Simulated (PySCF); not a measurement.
Gas-phase reaction: InH₃ + 3 F₂ = InF₃ + 3 HF

Method: PySCF energies plus ideal-gas RRHO corrections (1 bar). † marks an energy on the PBE0/def2-TZVP geometry and frequencies; other levels use their own. MP2 and CCSD(T) freeze the core. All species are closed-shell singlets. In: scalar-relativistic def2 core potential, no spin-orbit coupling. InH₃: computed as isolated molecules; such fragments, hydroxides, amides, oligomers or adducts are transient or little studied in the gas. MP2 isn't extrapolated to the basis-set limit. CCSD(T) isn't extrapolated to the basis-set limit.

```
level              ΔH°(298 K), kJ
-----------------  --------------
BLYP/def2-TZVP†             -1618
CCSD(T)/def2-SVP†           -1658
HF/def2-TZVP†                   ?
MP2/def2-SVP†                   ?
MP2/def2-TZVPP†             -1834
PBE/def2-SVP                -1521
PBE/def2-TZVP†                  ?
PBE0/def2-TZVP              -1691
r2SCAN/def2-TZVP†               ?
LDA/def2-TZVP†              -1655
```

### Question
Fill in the missing entries.

### Answer

- HF/def2-TZVP†, ΔH°(298 K), kJ: -1835
- MP2/def2-SVP†, ΔH°(298 K), kJ: -1773
- PBE/def2-TZVP†, ΔH°(298 K), kJ: -1622
- r2SCAN/def2-TZVP†, ΔH°(298 K), kJ: -1689
